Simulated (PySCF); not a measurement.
Al(F)2(NMe2) (C2H6AlF2N), SMILES C[N]([Al]([F])[F])C.

The structure is a stationary point at B3LYP-D3(BJ)/def2-SVP. The structure was generated by enumeration; whether it is a known compound was not checked. One conformer was computed; it need not be the lowest.

Two levels are set side by side: TDA-PBE/def2-SVPD (PySCF) and TDA-PBE0/def2-SVPD (PySCF). Vertical, same geometry. The lowest singlet is HOMO→LUMO 100 % with PBE and HOMO→LUMO 99 % with the other functional; states are paired by order. Differences are taken from unrounded values.

```csv
quantity,TDA-PBE
lowest singlet excitation (eV),4.00
lowest triplet excitation (TDA) (eV),3.69
first bright state (f over 0.05) (eV),5.73
its oscillator strength,0.14
```

Task: These are the TDA-PBE values. What does TDA-PBE0 give? (An estimate is asked for; the answer gives what the named calculation found.)

Result: 
```
quantity                               TDA-PBE0  TDA-PBE minus TDA-PBE0
-------------------------------------  --------  ----------------------
lowest singlet excitation (eV)             4.71                   -0.71
lowest triplet excitation (TDA) (eV)       4.35                   -0.67
first bright state (f over 0.05) (eV)      6.36                   -0.63
its oscillator strength                    0.16                   -0.01
```

Functionals without exact exchange tend to place singlet excitations lower, as here. Differences between two approximate levels are no errors against the true value.

Rough cost on one machine, each run with all the roots and properties that it gave: TDA-PBE0 against TDA-PBE about 3 times.
